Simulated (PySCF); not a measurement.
Cartesian coordinates (Å):
```xyz
9

Zr     0.0317     0.2178     0.0134
O     -0.7597     1.9857     0.0980
H     -1.1530     2.8650     0.1445
O      1.9642     0.3727     0.0398
H      2.9252     0.4509     0.0491
O     -0.5538    -0.8259     1.5388
H     -0.8417    -1.3480     2.2968
O     -0.5239    -0.6612    -1.6229
H     -0.8036    -1.0965    -2.4366
```
Charge 0, multiplicity 1.

Problem. What is the computed HOMO–LUMO gap, total energy, LUMO, charge on the central atom (Mulliken), HOMO and dipole moment (TPSSh-D3(BJ)/def2-TZVP // PBE-D3(BJ)/def2-SVP in PySCF 2.14.0)?

Solution. 
The HOMO–LUMO gap comes out as 7.31 eV, the total energy is -350.7476 Ha and the LUMO comes out as -0.20 eV. The charge on the central atom (Mulliken) comes out as 1.85 e and the HOMO is -7.51 eV. The dipole moment is 0.00 D.
